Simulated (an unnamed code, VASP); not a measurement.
# In5GaAs2P4 (InP/InGaAs (001) superlattice, 16 and 8 atomic planes, on InP): VASP beside the unnamed code

One calculation is typed for both programs; each brings its own data sets. How far apart do they land? Of the first pair: The structure shown is the start of the unnamed-code relaxation below; VASP solves that cell, so the two are compared at the walk's first step.

Main program and level: unnamed code; plane waves, with VASP 6.6.1 beside it; PBE.

### Step 1. The structure

The cell holds 96 atoms: 40 In, 32 P, 8 Ga and 16 As. Its edges and angles: a = 8.429 Å, b = 8.429 Å, c = 35.801 Å, α = 90.0°, β = 90.0°, γ = 90.0°. It derives from InP. Diamond or zinc-blende (001) planes, four atoms a plane, in-plane lattice constant that of InP (5.96 A); 16 planes of InP and 8 of InGaAs (0.47 of its In sites given to Ga at random), plane spacings from the elastic response (2 C12/C11 taken as 1.05); (so at first; earlier steps may have moved the atoms), displaced by a Gaussian of 0.015 A. Lattice constants are starting values near those of PBE. The structure's axis is c.

### Step 2. The unnamed code: relaxation, PBE

The unnamed code runs on its default PAW (the set named soft_2) files.

The two programs are compared at the cell with which this relaxation starts, whose forces are those of its first step.

input.yaml

```yaml
crystal:
  lattice:
    - [8.42871, 0.0, 0.0]
    - [0.0, 8.42871, 0.0]
    - [0.0, 0.0, 35.801]
  atoms:
    - { symbol: In, position: [0.00023, 0.99728, 0.99975] }
    - { symbol: P, position: [0.25012, 0.9978, 0.04136] }
    - { symbol: In, position: [0.24842, 0.25089, 0.08291] }
    - { symbol: P, position: [0.50021, 0.24865, 0.12506] }
    - { symbol: In, position: [0.24851, 0.74819, 0.08309] }
    - { symbol: P, position: [0.50335, 0.74952, 0.12425] }
    - { symbol: In, position: [0.49808, 0.00456, 0.99991] }
    - { symbol: P, position: [0.74984, 0.00049, 0.04229] }
    - { symbol: In, position: [0.00127, 0.00117, 0.16656] }
    - { symbol: P, position: [0.249, 0.00025, 0.20795] }
    - { symbol: In, position: [0.2475, 0.24557, 0.25025] }
    - { symbol: P, position: [0.50192, 0.25115, 0.29157] }
    - { symbol: In, position: [0.25042, 0.74808, 0.24922] }
    - { symbol: P, position: [0.49875, 0.74886, 0.29098] }
    - { symbol: In, position: [0.49762, 0.00103, 0.1667] }
    - { symbol: P, position: [0.75275, 0.00298, 0.20783] }
    - { symbol: In, position: [0.00098, 0.99985, 0.33308] }
    - { symbol: P, position: [0.25358, 0.00298, 0.37478] }
    - { symbol: In, position: [0.25183, 0.25113, 0.41612] }
    - { symbol: P, position: [0.49961, 0.2487, 0.45845] }
    - { symbol: In, position: [0.24833, 0.74922, 0.41611] }
    - { symbol: P, position: [0.49846, 0.75276, 0.45803] }
    - { symbol: In, position: [0.49599, 0.99821, 0.33332] }
    - { symbol: P, position: [0.74905, 0.00029, 0.37468] }
    - { symbol: In, position: [0.00029, 0.99881, 0.49941] }
    - { symbol: P, position: [0.25018, 0.99851, 0.54119] }
    - { symbol: In, position: [0.25019, 0.25058, 0.58297] }
    - { symbol: P, position: [0.49981, 0.24816, 0.62467] }
    - { symbol: In, position: [0.25091, 0.74813, 0.58222] }
    - { symbol: P, position: [0.50071, 0.75116, 0.62361] }
[... 60 atom lines left out ...]
    - { symbol: Ga, position: [0.75263, 0.74793, 0.91713] }
    - { symbol: As, position: [0.0008, 0.746, 0.95851] }
    - { symbol: In, position: [0.75036, 0.24938, 0.91591] }
    - { symbol: As, position: [0.99904, 0.2529, 0.95806] }
    - { symbol: In, position: [0.99733, 0.50071, 0.83304] }
    - { symbol: As, position: [0.24865, 0.50089, 0.87449] }
kpoints:
  mp_grid: { grid: [2, 2, 1] }
hamiltonian:
  xc: pbe
scf:
  occupations: { method: fermi_dirac, width: 0.025 }
output:
  forces: true
relax:
  f_tol: 0.04
  max_steps: 150
  cell: { fix: [a, b, alpha, beta, gamma] }
```

The run is started by

```console
dft run input.yaml --threads 6 --pin off --max-ram 102400MiB --backend cuda --events-out ev --progress --plain --runs-dir out
```

Numbers of over 12 decimals in the logs are rounded to 6 here.

Output:

```text
Engine: dft, x86_64-unknown-linux-gnu
Pseudopotentials: kind: paw
Pseudopotential: In, paw, valence charge 13, recommended cutoff 420 eV (normal), In.paw
Pseudopotential: P, paw, valence charge 5, recommended cutoff 420 eV (normal), P.paw
Pseudopotential: Ga, paw, valence charge 13, recommended cutoff 420 eV (normal), Ga.paw
Pseudopotential: As, paw, valence charge 15, recommended cutoff 420 eV (normal), As.paw
Functional definition: PBE
  parameter kappa = 0.804
  parameter beta = 0.066725
  exchange = pbe_x(kappa = kappa, mu = beta*pi^2/3)
  correlation = pbe_c(beta = beta)
device memory: the entry about to start is reckoned to put 32.5 GiB on a device that reports 78.6 GiB free
GPU FFT provider: cuFFT
GPU libraries: cuBLAS 13.8.2, cuFFT 12.4.0, cuSOLVER 12.3.4
Crystal: 96 atoms, lattice volume = 2543.416 Å³
Basis set: ecut = 420 eV, 49707 PW (Γ), exchange–correlation on 120×120×480 points (8 copies of the dense FFT grid, shifted against one another)
Bands: 615, of which v1, the nominal top of the filled ones, is band 512 counted from 1 (511 counted from 0)
Symmetry: 1 space group operations
Space group: P1 (ITA 1), of the structure as read, at distance tolerance 1.4e-4 Å
k-points: 4
Non-local potential: In, projectors of the file, l = 0: 2, l = 1: 2, l = 2: 2, l = 3: 2
Non-local potential: P, projectors of the file, l = 0: 2, l = 1: 2, l = 2: 2
Non-local potential: Ga, projectors of the file, l = 0: 2, l = 1: 2, l = 2: 3, l = 3: 1
Non-local potential: As, projectors of the file, l = 0: 2, l = 1: 2, l = 2: 3, l = 3: 1
PAW form: soft (Blöchl's): semilocal exchange-correlation on the pseudo side does not see the compensation charge
PAW one-centre angular grid: In, 590 points (default); XC on 64 Gauss nodes
PAW one-centre angular grid: P, 110 points (default); XC on 64 Gauss nodes
PAW one-centre angular grid: Ga, 590 points (default); XC on 64 Gauss nodes
PAW one-centre angular grid: As, 590 points (default); XC on 64 Gauss nodes
Initial density: superposition of atomic densities (neutral atoms: chi_scale 0, normalization atom), corrected by the library's trained network
Initial wavefunctions: pseudopotential atomic-orbital guess
GPU buffer pool allocated for 864000 grid points (all kernels)
GPU transforms: local potential and band sums: pruned to the plane-wave sphere, on 60×60×240
Functional: x = pbe(κ = 0.804, μ = 0.219515), c = pbe(β = 0.066725)
SCF iter   1: F=—  HF=-356078.680596 eV  |F-HF|=—  |Δ(HF+E_count)|=         —  Δρ=1.60e-3  dr2=1.28e-1  ethr=1.77e-3  ⟨swp⟩=7.8  Hψ=10739  notcnv=0  defer=66
preconditioner: auto → LDOS  [insulator: Δε(μ)=0.108 eV  Ē_g=13.306 eV  σ=0.025 eV  W_gap=0.79  n_scr=534 (ndim 8)  ℏωp=21.6 eV  f_vac=0.055  D(μ)=4.54/eV (n_scr^D=6)  ε∞_Penn≈3.6  β→1.0]
SCF iter   2: F=—  HF=-356078.656544 eV  |F-HF|=—  |Δ(HF+E_count)|=   2.41e-2  Δρ=1.29e-3  dr2=9.17e-2  ethr=1.25e-5  ⟨swp⟩=3.0  Hψ=5022  notcnv=0  defer=383
SCF iter   3: F=—  HF=-356078.629341 eV  |F-HF|=—  |Δ(HF+E_count)|=   2.72e-2  Δρ=2.38e-4  dr2=5.23e-3  ethr=8.95e-6  ⟨swp⟩=2.0  Hψ=3834  notcnv=0  defer=383
SCF iter   4: F=—  HF=-356078.629826 eV  |F-HF|=—  |Δ(HF+E_count)|=   4.84e-4  Δρ=9.84e-5  dr2=1.29e-3  ethr=5.10e-7  ⟨swp⟩=3.0  Hψ=4218  notcnv=0  defer=383
SCF iter   5: F=—  HF=-356078.626161 eV  |F-HF|=—  |Δ(HF+E_count)|=   3.66e-3  Δρ=3.27e-5  dr2=8.23e-5  ethr=1.26e-7  ⟨swp⟩=3.0  Hψ=3770  notcnv=0  defer=383
SCF iter   6: F=—  HF=-356078.629532 eV  |F-HF|=—  |Δ(HF+E_count)|=   3.37e-3  Δρ=1.03e-5  dr2=1.20e-5  ethr=8.04e-9  ⟨swp⟩=3.0  Hψ=4382  notcnv=0  defer=383
SCF iter   7: F=—  HF=-356078.629533 eV  |F-HF|=—  |Δ(HF+E_count)|=   7.71e-7  Δρ=4.74e-6  dr2=2.97e-6  ethr=1.17e-9  ⟨swp⟩=2.0  Hψ=3827  notcnv=0  defer=383
SCF iter   8: F=—  HF=-356078.629533 eV  |F-HF|=—  |Δ(HF+E_count)|=   2.65e-7  Δρ=1.74e-6  dr2=2.32e-7  ethr=2.90e-10  ⟨swp⟩=2.0  Hψ=2748  notcnv=0  defer=383
SCF iter   9: F=-356078.629532 eV  HF=-356078.629532 eV  |F-HF|=1.83e-8  |Δ(HF+E_count)|=   1.44e-8  Δρ=7.59e-7  dr2=2.77e-8  ethr=9.77e-12  ⟨swp⟩=4.0  Hψ=7030  notcnv=0
SCF 1 converged in 9 iterations: F = -356078.629532 eV  dr2 = 2.77e-8
  greatest PAW one-centre occupation: 0.999 electrons in one spin orbital (limit 2), on the As atom at site 47 (counted from 0), in its partial waves of l = 2
relax step   1: F+E_penalty+E_count = -356078.62953247 eV  Δ(F+E_penalty+E_count) = +0.000e0 eV  max|allowed force component| = 1.442e0 eV/Å  Δτ_max = 0.0000 Å  P = +0.378 GPa  Ω = 2543.416 Å³  fix = [a, b, alpha, beta, gamma]  reactions: a +0.605, b +0.619 GPa; alpha +0.056, beta -0.026, gamma +0.008 GPa/rad  (9 SCF iters, dr2 threshold 1.00e-7 eV, accepted)
device memory: the entry about to start is reckoned to put 30.6 GiB (of the 32.5 GiB reckoned in all, the device holds 1.8 GiB already) on a device that reports 76.7 GiB free
GPU FFT provider: cuFFT
[...]
--- Relaxed structure (3 steps of the walk, 3 accepted, 1 SCFs on fresh bases) ---
  F+E_penalty+E_count = -356080.40879289 eV   max|allowed force component| = 3.937e-2 eV/Å   (the final SCF, on the basis selected at the relaxed cell)
  cell:  # Å, volume = 2531.9447 Å³
    - [8.42871, 0, 0]
    - [0, 8.42871, 0]
    - [0, 0, 35.639532]
  atoms:
    - { symbol: In, position: [0.00248345, 0.996494, 1.000828] }
    - { symbol: P, position: [0.249974, 0.997217, 0.042992] }
    - { symbol: In, position: [0.250187, 0.251003, 0.083356] }
    - { symbol: P, position: [0.500735, 0.251031, 0.124888] }
    - { symbol: In, position: [0.250170, 0.749078, 0.084745] }
    - { symbol: P, position: [0.501614, 0.749708, 0.125592] }
    - { symbol: In, position: [0.497243, -0.00320748, 1.000796] }
    - { symbol: P, position: [0.749863, -0.000608223, 0.041669] }
    - { symbol: In, position: [-0.000478043, 0.00109202, 0.166726] }
    - { symbol: P, position: [0.250203, 0.000550671, 0.208225] }
    - { symbol: In, position: [0.250269, 0.249922, 0.250131] }
    - { symbol: P, position: [0.500039, 0.250195, 0.291825] }
    - { symbol: In, position: [0.250240, 0.750392, 0.249997] }
    - { symbol: P, position: [0.500057, 0.750051, 0.291761] }
    - { symbol: In, position: [0.500925, 0.00109645, 0.166771] }
    - { symbol: P, position: [0.750252, 0.000615998, 0.208548] }
    - { symbol: In, position: [0.000212668, 1.000088, 0.333469] }
    - { symbol: P, position: [0.250412, 0.000283294, 0.375028] }
    - { symbol: In, position: [0.250190, 0.250000, 0.416729] }
    - { symbol: P, position: [0.499622, 0.250509, 0.458594] }
    - { symbol: In, position: [0.250169, 0.750322, 0.416598] }
    - { symbol: P, position: [0.499941, 0.749695, 0.458256] }
    - { symbol: In, position: [0.500214, 1.000100, 0.333402] }
    - { symbol: P, position: [0.750059, 0.000568284, 0.375118] }
    - { symbol: In, position: [0.00105612, 0.999439, 0.500779] }
    - { symbol: P, position: [0.252339, 0.998736, 0.542477] }
    - { symbol: In, position: [0.250509, 0.251300, 0.583315] }
    - { symbol: P, position: [0.501688, 0.263169, 0.624833] }
    - { symbol: In, position: [0.250380, 0.748973, 0.584620] }
    - { symbol: P, position: [0.503238, 0.736415, 0.626161] }
    - { symbol: In, position: [0.499442, 0.999391, 0.499829] }
    - { symbol: P, position: [0.748161, -0.000712261, 0.541695] }
    - { symbol: Ga, position: [-0.00360127, 0.00343884, 0.662785] }
    - { symbol: As, position: [0.237398, 0.00132919, 0.702404] }
    - { symbol: In, position: [0.250099, 0.244958, 0.748629] }
    - { symbol: As, position: [0.510838, 0.236733, 0.790892] }
    - { symbol: In, position: [0.250127, 0.754680, 0.747366] }
    - { symbol: As, position: [0.497435, 0.762358, 0.792439] }
    - { symbol: In, position: [0.503257, 0.00225057, 0.663332] }
    - { symbol: As, position: [0.761920, 1.010793, 0.705788] }
    - { symbol: Ga, position: [0.999879, -5.913985533566789e-5, 0.832797] }
    - { symbol: As, position: [0.249589, 0.00272732, 0.873429] }
    - { symbol: Ga, position: [0.250324, 0.245255, 0.915803] }
    - { symbol: As, position: [0.488554, 0.247626, 0.956809] }
    - { symbol: Ga, position: [0.250333, 0.753854, 0.914416] }
    - { symbol: As, position: [0.499803, 0.753578, 0.953620] }
    - { symbol: Ga, position: [0.499934, 0.999857, 0.833357] }
    - { symbol: As, position: [0.750386, 0.990068, 0.871872] }
    - { symbol: In, position: [0.497718, 0.504142, -0.00040106] }
    - { symbol: P, position: [0.750146, 0.501467, 0.040818] }
    - { symbol: In, position: [0.750076, 0.749554, 0.083446] }
    - { symbol: P, position: [-0.00133007, 0.749729, 0.125542] }
    - { symbol: In, position: [0.750118, 0.251153, 0.082918] }
    - { symbol: P, position: [-0.000429922, 0.251151, 0.124876] }
    - { symbol: In, position: [0.00250814, 0.503737, 0.999561] }
    - { symbol: P, position: [0.250090, 0.503063, 0.042041] }
    - { symbol: In, position: [0.500984, 0.499605, 0.167089] }
    - { symbol: P, position: [0.750292, 0.499657, 0.208800] }
[...]
- { symbol: P, position: [1.000386, 0.750221, 0.291743] }
[...]
- { symbol: P, position: [1.000495, 0.250009, 0.291831] }
[...]
- { symbol: P, position: [0.250176, 0.499879, 0.208457] }
[...]
- { symbol: P, position: [0.750484, 0.499946, 0.375208] }
[...]
- { symbol: P, position: [0.000614503, 0.751475, 0.458327] }
[...]
- { symbol: P, position: [0.000889602, 0.248762, 0.458646] }
[...]
- { symbol: P, position: [0.249981, 0.500055, 0.375083] }
[...]
- { symbol: P, position: [0.752193, 0.500984, 0.541137] }
    - { symbol: In, position: [0.749713, 0.748980, 0.583262] }
    - { symbol: P, position: [0.996919, 0.760868, 0.625877] }
    - { symbol: In, position: [0.749682, 0.251291, 0.582561] }
    - { symbol: P, position: [-0.00139391, 0.240047, 0.624482] }
    - { symbol: In, position: [0.00107272, 0.500741, 0.499476] }
    - { symbol: P, position: [0.248320, 0.501643, 0.541909] }
    - { symbol: Ga, position: [0.503819, 0.496717, 0.664361] }
    - { symbol: As, position: [0.739260, 0.487857, 0.707924] }
    - { symbol: In, position: [0.750658, 0.753541, 0.748735] }
    - { symbol: As, position: [1.003309, 0.758763, 0.792627] }
    - { symbol: Ga, position: [0.750366, 0.244471, 0.748937] }
    - { symbol: As, position: [0.989534, 0.240664, 0.791014] }
    - { symbol: In, position: [0.997576, 0.497633, 0.664500] }
    - { symbol: As, position: [0.262570, 0.498455, 0.704752] }
    - { symbol: In, position: [0.499336, 0.499074, 0.832960] }
    - { symbol: As, position: [0.748699, 0.510548, 0.877104] }
    - { symbol: Ga, position: [0.750415, 0.755322, 0.915134] }
    - { symbol: As, position: [0.000865423, 0.753212, 0.953610] }
    - { symbol: In, position: [0.750227, 0.244623, 0.915988] }
    - { symbol: As, position: [1.011959, 0.247350, 0.956797] }
    - { symbol: In, position: [1.000235, 0.498978, 0.833961] }
    - { symbol: As, position: [0.250825, 0.496859, 0.878390] }
```

It took 15 s on 1 × NVIDIA H100 80GB HBM3 with 6 threads of AMD EPYC 7R13 (Zen 3), shared host; peak memory 1.8 GiB.

The column dr2 measures how far the density is from self-consistency, as an energy; F and HF (Harris–Foulkes) agree once it is small.

### Step 3. VASP: single point, PBE, start cell, pair 1

The same cell, functional, mesh and smearing now go to VASP, with its own data sets.

Lines of VASP's logs that name or quote its potential files are left out.

INCAR

```
SYSTEM = In5GaAs2P4
PREC = Accurate
ENCUT = 400
EDIFF = 1E-06
NELM = 120
ISMEAR = -1
SIGMA = 0.025
LREAL = Auto
ALGO = Normal
GGA = PE
NBANDS = 504
LORBIT = 11
LWAVE = .FALSE.
LCHARG = .FALSE.
ISIF = 2
LASPH = .TRUE.
GGA_COMPAT = .FALSE.
EFERMI = MIDGAP
KPAR = 4
```

POSCAR

```
In5GaAs2P4
1.0
    8.4287100000      0.0000000000      0.0000000000
    0.0000000000      8.4287100000      0.0000000000
    0.0000000000      0.0000000000     35.8010000000
In P Ga As
40 32 8 16
Direct
    0.0002254200      0.9972819091      0.9997514036
    0.2484247293      0.2508924853      0.0829110919
    0.2485077788      0.7481927839      0.0830898578
    0.4980833366      0.0045558573      0.9999106170
    0.0012694707      0.0011745570      0.1665595933
    0.2474993208      0.2455654543      0.2502499930
    0.2504179169      0.7480741418      0.2492192956
    0.4976206323      0.0010321864      0.1666992542
    0.0009847296      0.9998445788      0.3330800816
    0.2518297581      0.2511297696      0.4161196615
    0.2483298156      0.7492249704      0.4161112818
    0.4959952353      0.9982073176      0.3333202983
    0.0002847411      0.9988123924      0.4994106310
    0.2501924968      0.2505840158      0.5829697494
    0.2509043495      0.7481334629      0.5822211670
    0.4994239925      0.9990140840      0.4993408005
    0.2508213001      0.2532534635      0.7497192816
    0.2516755233      0.7492605630      0.7495488953
    0.5023307244      0.0016253970      0.6660512276
    0.4987951893      0.5004324505      0.0005195386
    0.7482046482      0.7511825653      0.0834194576
    0.7523808507      0.2498602989      0.0837490573
    0.0006762601      0.5024375023      0.9998603391
    0.5006460063      0.5029476634      0.1665986984
    0.7506130831      0.7512656148      0.2495907936
    0.7525469497      0.2514856959      0.2497611799
    0.0017796318      0.5047747520      0.1668500880
    0.5015002296      0.4970155575      0.3329208681
    0.7515384917      0.7512656148      0.4162509427
    0.7513605285      0.2495162368      0.4163989833
[... 60 atom lines left out ...]
    0.9982903671      0.2514738317      0.7911287394
    0.2492077673      0.4982850282      0.7073489567
    0.7501029220      0.4973952123      0.8748107595
    0.0007949022      0.7459979048      0.9585095388
    0.9990378124      0.2528975371      0.9580598307
    0.2486501493      0.5008951548      0.8744895394
```

KPOINTS

```
Automatic mesh
0
Gamma
2 2 1
0 0 0
```

PAW data sets: In_d, P, Ga_d and As (PBE family, release 64).

The run is started by

```console
mpirun -np 8 vasp_std
```

Output:

```text
[banner, memory and clock lines left out]
running    8 mpi-ranks, on    1 nodes
[...]
|                                                                             |
|           W    W    AA    RRRRR   N    N  II  N    N   GGGG   !!!           |
|           W    W   A  A   R    R  NN   N  II  NN   N  G    G  !!!           |
|           W    W  A    A  R    R  N N  N  II  N N  N  G       !!!           |
|           W WW W  AAAAAA  RRRRR   N  N N  II  N  N N  G  GGG   !            |
|           WW  WW  A    A  R   R   N   NN  II  N   NN  G    G                |
|           W    W  A    A  R    R  N    N  II  N    N   GGGG   !!!           |
|                                                                             |
|     For optimal performance we recommend to set                             |
|       NCORE = 2 up to number-of-cores-per-socket                            |
|     NCORE specifies how many cores store one orbital (NPAR=cpu/NCORE).      |
|     This setting can greatly improve the performance of VASP for DFT.       |
|     The default, NCORE=1 might be grossly inefficient on modern             |
|     multi-core architectures or massively parallel machines. Do your        |
|     Unfortunately you need to use the default for GW and RPA                |
|     calculations (for HF NCORE is supported but not extensively tested      |
|     yet).                                                                   |
|                                                                             |

 LDA part: xc-table for (Slater+PW92), standard interpolation
 POSCAR, INCAR and KPOINTS ok, starting setup
[...]
entering main loop
       N       E                     dE             d eps       ncg     rms          rms(c)
DAV:   1     0.944075231697E+04    0.94408E+04   -0.30676E+05  4032   0.170E+03
DAV:   2     0.165138797026E+04   -0.77894E+04   -0.76317E+04  4032   0.492E+02
DAV:   3    -0.148001577065E+03   -0.17994E+04   -0.16843E+04  4640   0.234E+02
DAV:   4    -0.391137422841E+03   -0.24314E+03   -0.23445E+03  5160   0.738E+01
[...]
DAV:  17    -0.392784587791E+03    0.18634E-05   -0.19498E-05  4920   0.279E-02    0.196E-02
DAV:  18    -0.392784587110E+03    0.68182E-06   -0.11239E-05  5376   0.180E-02    0.193E-02
DAV:  19    -0.392784586402E+03    0.70791E-06   -0.27718E-06  3056   0.532E-03
   1 F= -.39278459E+03 E0= -.39277998E+03  d E =-.921372E-02
```

From OUTCAR (step 3):

```text
  FREE ENERGIE OF THE ION-ELECTRON SYSTEM (eV)
  ---------------------------------------------------
  free  energy   TOTEN  =      -392.7845864016 eV

  energy  without entropy=     -392.7753726829  energy(sigma->0) =     -392.77997954
```

The run ends at a pressure of 0.34 GPa, with forces up to 1.5 eV/Å.

(Continued in part 2 of 2.)

[Lines on the potential files, build, host, timing and source positions are cut from VASP's logs without a mark.]

[Logs are printed without paths, hosts, clocks, repeated set-up lines and the standing remarks that a program may print on its own settings, such as how far it seeks lower states.]

[Hosts, paths, dates, database ids (printed as entryN), source tags and the programs' standing remarks are cut or masked in the printed files.]

[VASP runs that did not converge can be left out without a line of their own.]
